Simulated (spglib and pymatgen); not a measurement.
Simulated powder pattern, Fe Kα, λ = 1.93735 Å (kinematic, ideal powder, no thermal factors, no anomalous dispersion; the 14 strongest lines at most, above 1 %, up to 2θ = 90°):

```tsv
2θ (°)	I/Imax (%)
31.32	100
32.87	27
33.80	24
36.46	40
36.88	32
41.04	21
51.37	11
53.55	13
53.96	20
54.18	14
55.52	12
60.55	11
68.95	15
75.77	11
```

Problem. Pick the candidate that matches the pattern.
(A) BaMgVF7, P2₁/c (No. 14), a = 5.6608 Å, b = 10.0303 Å, c = 9.7283 Å, α = γ = 90.00°, β = 92.97°
(B) BaVCdF7, C2/c (No. 15), a = 14.1604 Å, b = 5.5270 Å, c = 15.3782 Å, α = γ = 90.00°, β = 91.84°
(C) BaCdGaF7, C2/c (No. 15), a = 13.9122 Å, b = 5.3648 Å, c = 15.0110 Å, α = γ = 90.00°, β = 91.78°
(D) BaVZnF7, P2₁/c (No. 14), a = 5.6714 Å, b = 10.1056 Å, c = 9.7003 Å, α = γ = 90.00°, β = 92.83°

Solution. B, BaVCdF7, C2/c (No. 15), a = 14.1604 Å, b = 5.5270 Å, c = 15.3782 Å, α = γ = 90.00°, β = 91.84°

Other candidates: BaVZnF7, DFT-relaxed, Materials Project mp-1047908; BaCdGaF7, DFT-relaxed, Materials Project mp-621924; BaMgVF7, DFT-relaxed, Materials Project mp-1047850.

Coordinates from mp-1214298 of the Materials Project (computed, not measured). Analysis: spglib and pymatgen, 0.01 Å.
